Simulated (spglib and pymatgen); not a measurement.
Space group P-1 (No. 2); a = 7.117 Å, b = 7.174 Å, c = 7.292 Å, α = 91.93°, β = 116.13°, γ = 116.91°

| atom | site | symmetry | x | y | z |
|---|---|---|---|---|---|
| Ga | 2i | 1 | 0.0690 | 0.1519 | 0.2202 |
| Cl | 2i | 1 | 0.3451 | 0.1716 | 0.5174 |
| Cl | 2i | 1 | 0.2110 | 0.2147 | 0.9808 |
| Cl | 2i | 1 | 0.8815 | 0.3190 | 0.1966 |

### Question
Which lines does a powder of this crystal give with Cu Kα radiation (λ = 1.54184 Å)?

### Answer
Simulated powder pattern, Cu Kα, λ = 1.54184 Å (kinematic, ideal powder, no thermal factors, no anomalous dispersion; the 30 strongest lines at most, above 1 %, up to 2θ = 90°):

```
2θ (°)  I/Imax (%)       hkl
------  ----------  --------
14.14           11     (001)
14.47           43     (010)
15.11          100  (1 -1 0)
15.13           35  (-1 0 1)
16.25           81     (100)
17.06           62  (0 -1 1)
23.09           42     (011)
23.43           27  (1 -1 1)
23.86           61  (1 1 -1)
24.49           47  (-1 0 2)
24.86           12  (1 -2 0)
25.12           11  (-2 1 1)
28.78           11  (-1 2 1)
29.18           30     (020)
29.81           14  (-2 1 2)
30.50           16  (2 -2 0)
30.54           28  (-2 0 2)
36.17           13     (111)
37.22           19  (2 -2 1)
38.79           12  (1 1 -3)
40.19           14  (-2 3 1)
40.63           17     (120)
40.88           15  (-3 2 2)
41.43           13  (0 -1 3)
42.53           11  (-1 3 1)
43.18           11  (2 1 -3)
48.49           11     (112)
48.84           19  (2 2 -2)
52.71           14  (3 -3 1)
54.99           11  (-3 3 3)
```

Coordinates from mp-571266 of the Materials Project (computed, not measured). Worked out with spglib and pymatgen to 0.01 Å.
